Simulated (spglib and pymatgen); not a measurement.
**V2NiS4 in C2/m**

```cif
data_Ni2S8V4
_chemical_formula_sum 'V4 Ni2 S8'
_space_group_name_H-M_alt 'C2/m'
_space_group_IT_number 12
_space_group_name_Hall '-C 2y'
_cell_length_a 12.14069
_cell_length_b 3.23258
_cell_length_c 5.84407
_cell_angle_alpha 90.000
_cell_angle_beta 116.002
_cell_angle_gamma 90.000
loop_
_atom_site_label
_atom_site_type_symbol
_atom_site_symmetry_multiplicity
_atom_site_Wyckoff_symbol
_atom_site_fract_x
_atom_site_fract_y
_atom_site_fract_z
_atom_site_occupancy
V1 V 4 i 0.25819 0.00000 0.31055 1
Ni1 Ni 2 a 0.00000 0.00000 0.00000 1
S1 S 4 i 0.10831 0.00000 0.44771 1
S2 S 4 i 0.36256 0.00000 0.01854 1
```

### Question
Describe the stacking of atomic layers parallel to (010) and the surface mesh of an ideal cut.

### Answer
Surface mesh 5.844 Å × 10.924 Å, angle 92.7°, area 63.77 Å². The stacking repeats (up to a lateral shift) every 1.616 Å. Layers (atoms within 0.1 Å grouped), per mesh:

```
layer  height (Å)     atoms  gap to next (Å)
-----  ----------  --------  ---------------
1            0.00  Ni S4 V2             1.62
```

Structure: Materials Project mp-4909, relaxed with DFT. Analysis: spglib and pymatgen, 0.01 Å.
